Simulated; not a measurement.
A run for the program: R-revPBE/def2-TZVPP on C3H7B (SMILES BCC=C).

Input for the program:
```yaml
crystal:
  periodic: [false, false, false]
  atoms:
    - {symbol: B, position_ang: [1.67803747, 0.72595608, -0.07982823]}
    - {symbol: C, position_ang: [0.56423382, -0.32818957, -0.33694685]}
    - {symbol: C, position_ang: [-0.66703428, -0.24471452, 0.50896377]}
    - {symbol: C, position_ang: [-1.90864818, -0.17459316, 0.04566446]}
    - {symbol: H, position_ang: [2.51443187, 0.92611841, -0.90652153]}
    - {symbol: H, position_ang: [1.75584493, 1.29041094, 0.96876512]}
    - {symbol: H, position_ang: [0.31921803, -0.44345812, -1.39630085]}
    - {symbol: H, position_ang: [1.12340205, -1.25343235, -0.07988505]}
    - {symbol: H, position_ang: [-0.50187031, -0.21121815, 1.58274063]}
    - {symbol: H, position_ang: [-2.75775312, -0.08915393, 0.71112480]}
    - {symbol: H, position_ang: [-2.11986228, -0.19772564, -1.01777624]}
basis:
  gaussian:
    orbitals: def2-TZVPP
hamiltonian:
  xc: {name: revPBE}
scf: {lower_state_search: off}
```

The head of its log:

```
WARN dft: RAYON_NUM_THREADS=1 ignored (pool sized by the plan → 1); use --threads N
Functional definition: revPBE
these checks for a lower state are left out or cut short: stability, starts, cluster_reference, orbital_swaps, neighbouring_geometries, increment
integrals: 0.11 GiB planned
1122 factors; their error is unknown
mean field: 0.95 GiB planned
mean field evaluation 1: about -3888.4540 eV, gradient 6.9e1 eV
mean field evaluation 2: about -3870.6070 eV, gradient 1.0e2 eV
```

Problem. Predict the final total energy.

Solution. -143.3358 hartree.
